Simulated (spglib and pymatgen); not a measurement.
Consider the following.

```
CELL_PARAMETERS angstrom
      5.70634     0.00000     0.00000
     -0.08621     5.71655     0.00000
     -0.67301    -0.72668    10.20694
ATOMIC_POSITIONS crystal
  La 0.51240 0.02680 0.20290
  La 0.48760 0.97320 0.79710
  La 0.03340 0.50570 0.20910
  La 0.96660 0.49430 0.79090
  La 0.00000 0.00000 0.50000
  Mn 0.50000 0.50000 0.00000
  Os 0.44730 0.44830 0.60660
  Os 0.55270 0.55170 0.39340
  Os 0.00000 0.00000 0.00000
  O  0.32040 0.30600 0.43300
  O  0.67960 0.69400 0.56700
  O  0.22870 0.22230 0.67480
  O  0.77130 0.77770 0.32520
  O  0.53860 0.54500 0.79590
  O  0.46140 0.45500 0.20410
  O  0.91690 0.92080 0.81310
  O  0.08310 0.07920 0.18690
  O  0.70050 0.22060 0.63410
  O  0.29950 0.77940 0.36590
  O  0.20600 0.68850 0.63070
  O  0.79400 0.31150 0.36930
  O  0.29680 0.81830 0.99550
  O  0.70320 0.18170 0.00450
  O  0.82180 0.71040 0.03720
  O  0.17820 0.28960 0.96280
```

Problem. Find the space group, the conventional cell and the occupied Wyckoff positions.

Solution. Triclinic, point group -1, Pearson symbol aP25; the primitive cell holds 25 atoms. Sites, in one of the equivalent choices of origin:

Space group P-1 (No. 2); a = 5.706 Å, b = 5.717 Å, c = 10.255 Å, α = 94.01°, β = 93.76°, γ = 90.86°

```
atom  site  symmetry       x       y       z
----  ----  --------  ------  ------  ------
La      2i         1  0.5124  0.0268  0.2029
La      2i         1  0.0334  0.5057  0.2091
La      1b        -1  0.0000  0.0000  0.5000
Mn      1e        -1  0.5000  0.5000  0.0000
Os      2i         1  0.5527  0.5517  0.3934
Os      1a        -1  0.0000  0.0000  0.0000
O       2i         1  0.3204  0.3060  0.4330
O       2i         1  0.2287  0.2223  0.6748
O       2i         1  0.4614  0.4550  0.2041
O       2i         1  0.0831  0.0792  0.1869
O       2i         1  0.2995  0.7794  0.3659
O       2i         1  0.7940  0.3115  0.3693
O       2i         1  0.7032  0.1817  0.0045
O       2i         1  0.1782  0.2896  0.9628
```

Coordinates from mp-644707 of the Materials Project (computed, not measured). Analysis: spglib and pymatgen, 0.01 Å.
